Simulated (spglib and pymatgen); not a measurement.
Zn(NiO$_{2}$)$_{2}$ structure problem

```yaml
crystal:
  lattice:
    - [-2.92177, 2.92177, 4.01089]
    - [2.92177, -2.92177, 4.01089]
    - [2.92177, 2.92177, -4.01089]
  atoms:
    - { symbol: Zn, position: [0.75000, 0.25000, 0.50000] }
    - { symbol: Zn, position: [0.00000, 0.00000, 0.00000] }
    - { symbol: Ni, position: [0.37500, 0.12500, 0.75000] }
    - { symbol: Ni, position: [0.87500, 0.62500, 0.25000] }
    - { symbol: Ni, position: [0.37500, 0.62500, 0.25000] }
    - { symbol: Ni, position: [0.37500, 0.62500, 0.75000] }
    - { symbol: O, position: [0.11798, 0.86626, 0.70476] }
    - { symbol: O, position: [0.61626, 0.41150, 0.24828] }
    - { symbol: O, position: [0.16150, 0.41322, 0.29524] }
    - { symbol: O, position: [0.16322, 0.36798, 0.75172] }
    - { symbol: O, position: [0.63202, 0.38374, 0.79524] }
    - { symbol: O, position: [0.13374, 0.83850, 0.25172] }
    - { symbol: O, position: [0.58850, 0.83678, 0.20476] }
    - { symbol: O, position: [0.58678, 0.88202, 0.74828] }
```

### Question
Give it as an XYZ file.

### Answer

```xyz
14
Lattice="-2.9218 2.9218 4.0109 2.9218 -2.9218 4.0109 2.9218 2.9218 -4.0109" Properties=species:S:1:pos:R:3 pbc="T T T"
Zn     0.0000     2.9218     2.0054
Zn     0.0000     0.0000     0.0000
Ni     1.4609     2.9218    -1.0027
Ni     0.0000     1.4609     5.0136
Ni     1.4609     0.0000     3.0082
Ni     2.9218     1.4609     1.0027
O      4.2454    -0.1272     1.1210
O      0.1272     1.3237     3.1264
O      1.5981     0.1272     1.1210
O      2.7946     1.5981    -0.8845
O      1.5981     3.0489     0.8845
O      2.7946    -1.3237     2.8899
O      1.3237    -0.1272     4.8954
O      3.0489     1.3237     2.8899
```

The structure is the DFT-relaxed one (GGA, GGA+U or r2SCAN) of Materials Project entry mp-1047462. Analysis: spglib and pymatgen, 0.01 Å.
